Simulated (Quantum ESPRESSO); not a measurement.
**TlAsF6 (R-3) under strain**

```xyz
8
Lattice="3.7207 2.1482 2.4827 -3.7207 2.1482 2.4827 0.0000 -4.2963 2.4827" Properties=species:S:1:pos:R:3 pbc="T T T"
Tl     0.0000     0.0000     0.0000
As     0.0000     0.0000     3.7241
F     -0.3441     1.3922     4.7541
F      0.3441    -1.3922     2.6940
F     -1.0336    -0.9941     4.7541
F      1.0336     0.9941     2.6940
F      1.3777    -0.3981     4.7541
F     -1.3777     0.3981     2.6940
```
The cell was made here from a computed Materials Project entry: atoms relaxed in the unchanged cell (PBE without dispersion, pw.x of a modified build of Quantum ESPRESSO, symmetry kept). The parent is TlAsF6 in R-3; whether this form has been observed was not checked. Stability against distortions was not tested.

The last row's change in full: strained by +2 % along the unique axis and by -1 % across it, atoms relaxed (PBE, pw.x of Quantum ESPRESSO); the other rows go along the same path.

Method: field gradients by a PBE PAW density (pw.x of Quantum ESPRESSO, JTH datasets) with the all-electron reconstruction of Petrilli and co-workers, 22.5 Ha, k-mesh 5×5×5 through Γ. Values are those of the named site's first atom. Cores are frozen. Against all-electron runs on small test molecules, this scheme's |Vzz| missed by −8 % on As, −6 to +4 % (−29 % in KF) on F. Tl had no test against all-electron runs. Spin–orbit coupling is left out, a limit on Tl. The structure is static (0 K, no zero-point motion).

Unchanged cell: Vzz Tl (a.u.) = -0.019.

Problem. How do these values move along the path (axial strain (%): -2, +2)?

Solution. 
| axial strain (%) | Vzz Tl (a.u.) |
|---|---|
| -2 | -0.199 |
| 0 | -0.019 |
| +2 | 0.134 |

As single numbers, gradients under 0.02 a.u. lie near what cutoff and mesh leave (some 0.003 a.u. in our sweeps); these rows share cutoff and mesh counts, so their differences are steadier.
